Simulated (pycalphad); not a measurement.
Phase fractions of Al-0.84Zn-0.27Mg-20.48Cu (at.%)

Computed with pycalphad from the COST 507 light-alloy database (1999), at 1 atm. These are 1990s assessments: newer ones move some temperatures and phases. The system is extrapolated from its subsystems; higher-order compounds may be missing. Phase fractions are per mole of atoms. Diffusion is slow at the low end, where real alloys seldom reach equilibrium.

```json
[
 {"T (K)": "840", "liquid": "1.000", "ALCU_THETA": "-", "fcc": "-", "LAVES_C14": "-"},
 {"T (K)": "800", "liquid": "0.078", "ALCU_THETA": "0.570", "fcc": "0.352", "LAVES_C14": "-"},
 {"T (K)": "760", "liquid": "-", "ALCU_THETA": "0.613", "fcc": "0.387", "LAVES_C14": "-"},
 {"T (K)": "720", "liquid": "-", "ALCU_THETA": "0.615", "fcc": "0.385", "LAVES_C14": "-"},
 {"T (K)": "680", "liquid": "-", "ALCU_THETA": "0.616", "fcc": "0.384", "LAVES_C14": "-"},
 {"T (K)": "640", "liquid": "-", "ALCU_THETA": "0.616", "fcc": "0.384", "LAVES_C14": "-"},
 {"T (K)": "600", "liquid": "-", "ALCU_THETA": "0.615", "fcc": "0.385", "LAVES_C14": "-"},
 {"T (K)": "560", "liquid": "-", "ALCU_THETA": "0.615", "fcc": "0.382", "LAVES_C14": "0.003"},
 {"T (K)": "520", "liquid": "-", "ALCU_THETA": "0.614", "fcc": "0.380", "LAVES_C14": "0.006"},
 {"T (K)": "480", "liquid": "-", "ALCU_THETA": "0.614", "fcc": "0.379", "LAVES_C14": "0.007"},
 {"T (K)": "440", "liquid": "-", "ALCU_THETA": "0.614", "fcc": "0.378", "LAVES_C14": "0.008"},
 {"T (K)": "400", "liquid": "-", "ALCU_THETA": "0.614", "fcc": "0.378", "LAVES_C14": "0.008"},
 {"T (K)": "360", "liquid": "-", "ALCU_THETA": "0.614", "fcc": "0.377", "LAVES_C14": "0.008"}
]
```

Database names, with the compositions (at.%) that they take in these runs: ALCU_THETA: Al 67 Cu 32; LAVES_C14: Zn 44-66 Mg 33 Al 0-14 Cu 0-9.
